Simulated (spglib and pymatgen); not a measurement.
Space group Cmc2₁ (No. 36); a = 4.327 Å, b = 18.505 Å, c = 15.193 Å, α = 90.00°, β = 90.00°, γ = 90.00°

| atom | site | symmetry | x | y | z |
|---|---|---|---|---|---|
| Dy | 4a | m.. | 0.0000 | 0.0194 | 0.7370 |
| Dy | 4a | m.. | 0.0000 | 0.1756 | 0.1813 |
| Dy | 4a | m.. | 0.0000 | 0.1675 | 0.5406 |
| Dy | 4a | m.. | 0.0000 | 0.0327 | 0.9995 |
| Zn | 4a | m.. | 0.0000 | 0.6539 | 0.0107 |
| Zn | 4a | m.. | 0.0000 | 0.6998 | 0.3612 |
| Zn | 4a | m.. | 0.0000 | 0.3514 | 0.2173 |
| Zn | 4a | m.. | 0.0000 | 0.1508 | 0.8640 |
| Zn | 4a | m.. | 0.0000 | 0.5652 | 0.4226 |
| Ge | 4a | m.. | 0.0000 | 0.2294 | 0.0028 |
| Ge | 4a | m.. | 0.0000 | 0.5692 | 0.1439 |
| Ge | 4a | m.. | 0.0000 | 0.2244 | 0.7219 |
| Ge | 4a | m.. | 0.0000 | 0.4406 | 0.0911 |
| Ge | 4a | m.. | 0.0000 | 0.4330 | 0.3658 |
| Ge | 4a | m.. | 0.0000 | 0.1110 | 0.3541 |

Primitive lattice vectors (Å):
```
 2.1633  -9.2526   0.0000
 2.1633   9.2526   0.0000
 0.0000   0.0000  15.1928
```

### Question
Compute the reciprocal basis b1, b2, b3 (a_i·b_j = 2π δ_ij).

### Answer
rows in 1/Å:
```
 1.4523  -0.3395   0.0000
 1.4523   0.3395   0.0000
 0.0000   0.0000   0.4136
```

Zone volume 0.4078 Å⁻³.

### Question
How many irreducible k-points remain of a Γ-centred 6×6×2 mesh, with time reversal?

### Answer
26 of 72.

Structure: Materials Project mp-1194035, relaxed with DFT. Analysis: spglib and pymatgen, 0.01 Å.
